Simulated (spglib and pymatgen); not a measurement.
Simulated powder pattern, Co Kα, λ = 1.79026 Å (kinematic, ideal powder, no thermal factors, no anomalous dispersion; the 14 strongest lines at most, above 1 %, up to 2θ = 90°):

```tsv
2θ (°)	I/Imax (%)
16.72	26
17.93	35
24.83	52
32.81	100
33.80	53
33.97	48
36.95	52
38.67	33
46.75	34
48.19	43
48.22	31
50.94	66
55.29	45
77.99	30
```

### Question
Which structure gives this pattern?
(A) K2FeF5, Pnma (No. 62), a = 7.2949 Å, b = 5.6501 Å, c = 11.4872 Å, α = β = γ = 90.00°
(B) K3AsF6, Fm-3m (No. 225), a = b = c = 9.1677 Å, α = β = γ = 90.00°
(C) K3TiF6, Fm-3m (No. 225), a = b = c = 9.0035 Å, α = β = γ = 90.00°
(D) K17Fe5O16, Cm (No. 8), a = 6.6851 Å, b = 36.0161 Å, c = 6.6832 Å, α = γ = 90.00°, β = 119.30°

### Answer
A, K2FeF5, Pnma (No. 62), a = 7.2949 Å, b = 5.6501 Å, c = 11.4872 Å, α = β = γ = 90.00°

Other candidates: K3TiF6, DFT-relaxed, Materials Project mp-1111692; K17Fe5O16, DFT-relaxed, Materials Project mp-558482; K3AsF6, DFT-relaxed, Materials Project mp-1111501.

The structure is the DFT-relaxed one (GGA, GGA+U or r2SCAN) of Materials Project entry mp-1204916. (spglib and pymatgen; tolerance 0.01 Å.)
